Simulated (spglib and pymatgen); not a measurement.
# ErZnPt: a form to analyse

```
ErZnPt
1.0
    6.88966     0.00000     0.00000
    0.00000     4.04928     0.00000
    0.00000     0.00000     8.12490
Er Zn Pt
4 4 4
Cartesian
  3.75762   1.01232   6.61927
  3.13204   3.03696   1.50563
  6.57687   3.03696   2.55682
  0.31279   1.01232   5.56808
  0.92535   1.01232   0.51325
  5.96431   3.03696   7.61165
  2.51948   3.03696   4.57570
  4.37018   1.01232   3.54920
  5.16042   1.01232   0.99628
  1.72924   3.03696   7.12862
  5.17407   3.03696   5.05873
  1.71559   1.01232   3.06617
```

**Question.** Give the reciprocal lattice vectors (with 2π) and the volume of the Brillouin zone.

**Answer.** rows in 1/Å:
```
0.9120  0.0000  0.0000
0.0000  1.5517  0.0000
0.0000  0.0000  0.7733
```

Zone volume 1.094 Å⁻³.

**Question.** Reduce the Γ-centred 5×8×4 Monkhorst–Pack mesh by symmetry and time reversal: how many points are left?

**Answer.** 45 of 160.

The structure is the DFT-relaxed one (GGA, GGA+U or r2SCAN) of Materials Project entry mp-1102795. (spglib and pymatgen; tolerance 0.01 Å.)
